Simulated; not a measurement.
Potential energy curve for C₂, singlet.

CASSCF(8,8)/cc-pVDZ.

The active space was taken from AVAS on the full valence shells. The lowest solution found at each distance is kept, so the active orbitals can change their character along the curve. Natural occupation numbers of the active orbitals:

| R / Å | occupations |
|---|---|
| 0.92 | 1.99 1.95 1.95 1.35 0.65 0.05 0.05 0.01 |
| 0.99 | 1.99 1.94 1.94 1.42 0.58 0.06 0.06 0.01 |
| 1.08 | 1.99 1.93 1.93 1.49 0.50 0.08 0.08 0.01 |
| 1.13 | 1.99 1.92 1.92 1.53 0.47 0.09 0.09 0.01 |
| 1.17 | 1.99 1.91 1.91 1.56 0.44 0.09 0.09 0.01 |
| 1.23 | 1.98 1.89 1.89 1.59 0.40 0.11 0.11 0.01 |
| 1.25 | 1.98 1.89 1.89 1.60 0.39 0.11 0.11 0.01 |
| 1.28 | 1.98 1.88 1.88 1.62 0.38 0.12 0.12 0.01 |
| 1.33 | 1.98 1.87 1.87 1.64 0.36 0.13 0.13 0.02 |
| 1.35 | 1.98 1.86 1.86 1.65 0.35 0.14 0.14 0.02 |
| 1.45 | 1.98 1.83 1.83 1.68 0.32 0.17 0.17 0.02 |

The scan ran from 0.92 to 4.98 Å; beyond the distances shown full CI changes its symmetry label.
